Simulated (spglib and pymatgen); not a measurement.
**Cs₃Bi₂Br₉ in P-3m1**

Space group P-3m1 (No. 164); a = b = 8.0140 Å, c = 9.9448 Å, α = β = 90.00°, γ = 120.00°

```json
[
 {"atom": "Cs", "site": "2d", "symmetry": "3m.", "x": "0.3333", "y": "0.6667", "z": "0.3372"},
 {"atom": "Cs", "site": "1a", "symmetry": "-3m.", "x": "0.0000", "y": "0.0000", "z": "0.0000"},
 {"atom": "Bi", "site": "2d", "symmetry": "3m.", "x": "0.6667", "y": "0.3333", "z": "0.1895"},
 {"atom": "Br", "site": "6i", "symmetry": ".m.", "x": "0.3338", "y": "0.1669", "z": "0.3376"},
 {"atom": "Br", "site": "3e", "symmetry": ".2/m.", "x": "0.0000", "y": "0.5000", "z": "0.0000"}
]
```

In the conventional cell, repeated periodically, the Br atom at (0.0000, 0.5000, 0.0000) of the first cell is replaced by Sc; no atom relaxes.

What space group results, and how do the sites split?

Monoclinic, point group 2/m (order 4, from 12), Pearson symbol mS28. (No energy is implied.) Sites in one of the equivalent settings:

Space group C2/m (No. 12); a = 13.8807 Å, b = 8.0140 Å, c = 9.9448 Å, α = β = γ = 90.00°

| atom | site | symmetry | x | y | z |
|---|---|---|---|---|---|
| Cs | 4i | m | 0.3333 | 0.0000 | 0.6628 |
| Cs | 2a | 2/m | 0.0000 | 0.0000 | 0.0000 |
| Bi | 4i | m | 0.3333 | 0.0000 | 0.1895 |
| Br | 8j | 1 | 0.0835 | 0.2504 | 0.6624 |
| Br | 4i | m | 0.1669 | 0.0000 | 0.3376 |
| Br | 4e | -1 | 0.2500 | 0.2500 | 0.0000 |
| Sc | 2b | 2/m | 0.0000 | 0.5000 | 0.0000 |

The structure is the DFT-relaxed one (GGA, GGA+U or r2SCAN) of Materials Project entry mp-27544. Worked out with spglib and pymatgen to 0.01 Å.
